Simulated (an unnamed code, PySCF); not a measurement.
Reaction (SMILES): CO[SiH2]OC [dimethoxysilane] → C[Si](C)(O)O [dihydroxy(dimethyl)silane]
Each molecule is optimised on its own at B3LYP-D3(BJ)/def2-TZVP (unnamed code), one conformer each, not searched for the lowest. Frequencies are from the unnamed code or PySCF.

Wanted: isomerisation energy (enthalpy at 298 K, with B3LYP-D3(BJ) rigid-rotor harmonic-oscillator terms), in kJ/mol. Cores are frozen in the correlated levels unless marked. No spin-orbit coupling. Non-relativistic. Basis-set limits of correlation are two-point, X^-3; Hartree-Fock from the larger set. The bracket is a focal-point correction in the basis named.

RI-MP2/CBS(cc-pV(T+d)Z,cc-pV(Q+d)Z)+[CCSD(T)-MP2]/cc-pV(T+d)Z (unnamed code) gives -209.7 kJ/mol.

Problem. Another calculation gave -206.7 kJ/mol. Which level was it?
A. PBE-QIDH/def2-TZVPD (unnamed code)
B. B2PLYP/def2-TZVPD (unnamed code)
C. BLYP/def2-TZVPD (unnamed code)

Solution. A, PBE-QIDH/def2-TZVPD (unnamed code). The others give -179.6 (BLYP), -192.8 (B2PLYP) kJ/mol.
